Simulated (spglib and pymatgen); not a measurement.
```
CELL_PARAMETERS angstrom
      7.24552     0.00000     0.00000
      0.00000     9.81900     0.00000
     -7.09038     0.00000     9.89104
ATOMIC_POSITIONS crystal
  Cs 0.09720 0.21440 0.21990
  Cs 0.90280 0.78560 0.78010
  Cs 0.90280 0.71440 0.28010
  Cs 0.09720 0.28560 0.71990
  Cs 0.29680 0.52650 0.04930
  Cs 0.70320 0.47350 0.95070
  Cs 0.70320 0.02650 0.45070
  Cs 0.29680 0.97350 0.54930
  Cs 0.54190 0.64520 0.41560
  Cs 0.45810 0.35480 0.58440
  Cs 0.45810 0.14520 0.08440
  Cs 0.54190 0.85480 0.91560
  Cr 0.82700 0.36640 0.37230
  Cr 0.17300 0.63360 0.62770
  Cr 0.17300 0.86640 0.12770
  Cr 0.82700 0.13360 0.87230
  O  0.00000 0.00000 0.00000
  O  0.00000 0.50000 0.50000
  O  0.23320 0.91660 0.28420
  O  0.76680 0.08340 0.71580
  O  0.76680 0.41660 0.21580
  O  0.23320 0.58340 0.78420
  O  0.00290 0.71830 0.06960
  O  0.99710 0.28170 0.93040
  O  0.99710 0.21830 0.43040
  O  0.00290 0.78170 0.56960
  O  0.42360 0.83890 0.13820
  O  0.57640 0.16110 0.86180
  O  0.57640 0.33890 0.36180
  O  0.42360 0.66110 0.63820
```

**Question.** Convert this structure to an XYZ file.

**Answer.** 
```xyz
30
Lattice="7.2455 0.0000 0.0000 0.0000 9.8190 0.0000 -7.0904 0.0000 9.8910" Properties=species:S:1:pos:R:3 pbc="T T T"
Cs    -0.8549     2.1052     2.1750
Cs     1.0100     7.7138     7.7160
Cs     4.5552     7.0147     2.7705
Cs    -4.4001     2.8043     7.1206
Cs     1.8009     5.1697     0.4876
Cs    -1.6458     4.6493     9.4034
Cs     1.8994     0.2602     4.4579
Cs    -1.7443     9.5588     5.4331
Cs     0.9796     6.3352     4.1107
Cs    -0.8244     3.4838     5.7803
Cs     2.7207     1.4257     0.8348
Cs    -2.5656     8.3933     9.0562
Cr     3.3523     3.5977     3.6824
Cr    -3.1972     6.2213     6.2086
Cr     0.3480     8.5072     1.2631
Cr    -0.1929     1.3118     8.6280
O      0.0000     0.0000     0.0000
O     -3.5452     4.9095     4.9455
O     -0.3254     9.0001     2.8110
O      0.4806     0.8189     7.0800
O      4.0258     4.0906     2.1345
O     -3.8706     5.7284     7.7566
O     -0.4725     7.0530     0.6884
O      0.6276     2.7660     9.2026
O      4.1728     2.1435     4.2571
O     -4.0177     7.6755     5.6339
O      2.0893     8.2372     1.3669
O     -1.9342     1.5818     8.5241
O      1.6110     3.3277     3.5786
O     -1.4559     6.4913     6.3125
```

Structure: Materials Project mp-1193081, relaxed with DFT. (spglib and pymatgen; tolerance 0.01 Å.)
